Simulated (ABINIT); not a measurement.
A self-consistent single point of TaB2Mo (P1, 4 atoms in the cell) with ABINIT

Level of theory: LDA (PW92), norm-conserving pseudopotentials (PseudoDojo nc-sr-04 LDA standard) (plane waves; ABINIT).

Input:

```
# TaB2Mo, PseudoDojo nc-sr-04 LDA standard
pp_dirpath "./"
pseudos "Ta.upf, B.upf, Mo.upf"
acell 3*1.0
rprim
         5.8998194474    0.0000000000    0.0000000000
         0.0000000000    3.0454920711    8.0964465433
         0.0000000000   -3.0454920711    8.0964465433
natom 4
ntypat 3
znucl 73 5 42
typat 1 2 2 3
xred
         0.9770290000    0.1564450000    0.1269070000
         0.5120820000    0.5506730000    0.5523650000
         0.0154780000    0.4525950000    0.4287430000
         0.4954120000    0.8402860000    0.8919840000
ecut 40
occopt 3
tsmear 0.00367493
nband 23
kptopt 1
ngkpt 7 7 7
nshiftk 1
shiftk 0 0 0
nstep 100
tolvrs 1.0e-11
prtwf 0
prtden 0
```

Output, abridged:

```
 Symmetries : space group P1 (#  1); Bravais aP (primitive triclinic)

 -outvars: echo values of preprocessed input variables --------
            acell      1.0000000000E+00  1.0000000000E+00  1.0000000000E+00 Bohr
             ecut      4.00000000E+01 Hartree
              ixc       -1012
         kptrlatt        7    0    0      0    7    0      0    0    7
          kptrlen      4.12987361E+01
            natom           4
            nband          23
            ngfft          36      50      50
             nkpt         172
            nstep         100
             nsym           1
           ntypat           3
           occopt           3
            rprim      5.8998194474E+00  0.0000000000E+00  0.0000000000E+00
                       0.0000000000E+00  3.0454920711E+00  8.0964465433E+00
                       0.0000000000E+00 -3.0454920711E+00  8.0964465433E+00
          spgroup           1
           tolvrs      1.00000000E-11
           tsmear      3.67493000E-03 Hartree
            typat      1  2  2  3
             xred      9.7702900000E-01  1.5644500000E-01  1.2690700000E-01
                       5.1208200000E-01  5.5067300000E-01  5.5236500000E-01
                       1.5478000000E-02  4.5259500000E-01  4.2874300000E-01
                       4.9541200000E-01  8.4028600000E-01  8.9198400000E-01
            znucl       73.00000    5.00000   42.00000

== DATASET  1 ==================================================================

 Real(R)+Recip(G) space primitive vectors, cartesian coordinates (Bohr,Bohr^-1):
 R(1)=  5.8998194  0.0000000  0.0000000  G(1)=  0.1694967  0.0000000  0.0000000
 R(2)=  0.0000000  3.0454921  8.0964465  G(2)=  0.0000000  0.1641771  0.0617555
 R(3)=  0.0000000 -3.0454921  8.0964465  G(3)=  0.0000000 -0.1641771  0.0617555
 Unit cell volume ucvol=  2.9095153E+02 bohr^3
 Angles (23,13,12)=  4.12277501E+01  9.00000000E+01  9.00000000E+01 degrees

 getcut: wavevector=  0.0000  0.0000  0.0000  ngfft=  36  50  50
         ecut(hartree)=     40.000   => boxcut(ratio)=   2.03037

12 -1012 3 -1 1432                            pspcod,pspxc,lmax,lloc,mmax
     nproj     2     2     2     2

12 -1012 1 -1 1498                            pspcod,pspxc,lmax,lloc,mmax
     nproj     2     2     0     0

12 -1012 2 -1 1602                            pspcod,pspxc,lmax,lloc,mmax
     nproj     2     2     2     0

   1.44913726E+03                                ecore*ucvol(ha*bohr**3)

_setup2: Arith. and geom. avg. npw (full set) are    3515.746    3515.734

--- !BeginCycle
solver: {iscf: 7, nstep: 100, nline: 4, wfoptalg: 0, }
tolerances: {tolvrs: 1.00E-11, }
...

     iter   Etot(hartree)      deltaE(h)  residm     vres2
 ETOT  1  -141.03184257794    -1.410E+02 1.146E-01 4.296E+03
 ETOT  2  -139.80397865735     1.228E+00 1.051E-01 1.610E+04
 ETOT  3  -141.44262782059    -1.639E+00 2.510E-02 1.107E+03
 ETOT  4  -141.53859471501    -9.597E-02 1.600E-02 2.973E+01
 ETOT  5  -141.54127600609    -2.681E-03 6.168E-03 8.157E+00
 ETOT  6  -141.54223858402    -9.626E-04 6.263E-03 7.109E-02
   [... 2 lines left out ...]
 ETOT  9  -141.54224728362    -1.740E-08 3.445E-03 1.168E-06
 ETOT 10  -141.54224728377    -1.504E-10 1.895E-03 3.829E-08
 ETOT 11  -141.54224728377    -2.757E-12 3.756E-03 1.023E-09
 ETOT 12  -141.54224728377    -9.095E-13 1.439E-03 5.559E-11
 ETOT 13  -141.54224728377     5.116E-13 3.648E-03 9.011E-13

 At SCF step   13       vres2   =  9.01E-13 < tolvrs=  1.00E-11 =>converged.

 Cartesian components of stress tensor (hartree/bohr^3)
  sigma(1 1)=  2.61236248E-04  sigma(3 2)=  1.13614929E-04
  sigma(2 2)=  1.44278035E-04  sigma(3 1)= -5.33124496E-05
  sigma(3 3)=  9.66127072E-05  sigma(2 1)=  4.76572913E-06

 ----iterations are completed or convergence reached----

 reduced coordinates (array xred) for    4 atoms
       0.977029000000      0.156445000000      0.126907000000
       0.512082000000      0.550673000000      0.552365000000
       0.015478000000      0.452595000000      0.428743000000
       0.495412000000      0.840286000000      0.891984000000
 cartesian forces (eV/Angstrom) at end:
    1      1.24326630448233    -0.92846457403874     1.44787892148487
    2     -0.76842635694403    -0.03976524308960     0.79126979320257
    3     -0.62841752856689    -0.85501744674132    -0.01032237947035
    4      0.15357758102860     1.82324726386966    -2.22882633521709
 frms,max,avg= 1.1241231E+00 2.2288263E+00   1.252E-07  4.411E-09 -3.936E-08 e/A
 length scales=  1.000000000000  1.000000000000  1.000000000000 bohr
              =  0.529177208590  0.529177208590  0.529177208590 angstroms
 Fermi (or HOMO) energy (hartree) =   0.55842   Average Vxc (hartree)=  -0.50435
 Eigenvalues (hartree) for nkpt= 172  k points:
 kpt#   1, nband= 23, wtk=  0.00292, kpt=  0.0000  0.0000  0.0000 (reduced coord)
  -1.93808   -1.68812   -0.74857   -0.73855   -0.73608   -0.70580   -0.70289   -0.70059
   0.08900    0.27332    0.37829    0.40488    0.40840    0.42510    0.48943    0.54380
   0.54931    0.57487    0.61227    0.64143    0.69109    0.74064    0.75123
      occupation numbers for kpt#   1
   2.00000    2.00000    2.00000    2.00000    2.00000    2.00000    2.00000    2.00000
   2.00000    2.00000    2.00000    2.00000    2.00000    2.00000    2.00000    1.96326
   1.84525    0.02250    0.00000    0.00000    0.00000    0.00000    0.00000
 prteigrs : prtvol=0 or 1, do not print more k-points.

--- !EnergyTerms
comment             : Components of total free energy in Hartree
kinetic             :  4.36990606998881E+01
hartree             :  1.77298564770640E+01
xc                  : -2.75464078098665E+01
Ewald energy        : -1.15721223448310E+02
psp_core            :  4.98068274968093E+00
local_psp           : -7.78238916996616E+01
non_local_psp       :  1.31414735000597E+01
internal            : -1.41540449531146E+02
'-kT*entropy'       : -1.79775262857857E-03
total_energy        : -1.41542247283774E+02
total_energy_eV     : -3.85156042324582E+03
band_energy         : -9.49622992315340E+00
...

-Cartesian components of stress tensor (GPa)         [Pressure= -4.9244E+00 GPa]
- sigma(1 1)=  7.68583448E+00  sigma(3 2)=  3.34266605E+00
- sigma(2 2)=  4.24480562E+00  sigma(3 1)= -1.56850616E+00
- sigma(3 3)=  2.84244350E+00  sigma(2 1)=  1.40212568E-01

 Calculation completed.
```

The run converged in 13 iterations.

The starting cell comes from a database of computed structures (which also holds hypothetical and non-ambient phases and stackings), without a prior relaxation at this level. Its atoms were displaced at random from the sites of space group no. 38. Spin polarisation is off. With a pressure of about -5 GPa the cell is away from its equilibrium volume at this level. Forces in this geometry exceed 1 eV/Å.

Cost on one core of a shared machine: roughly 10 min.
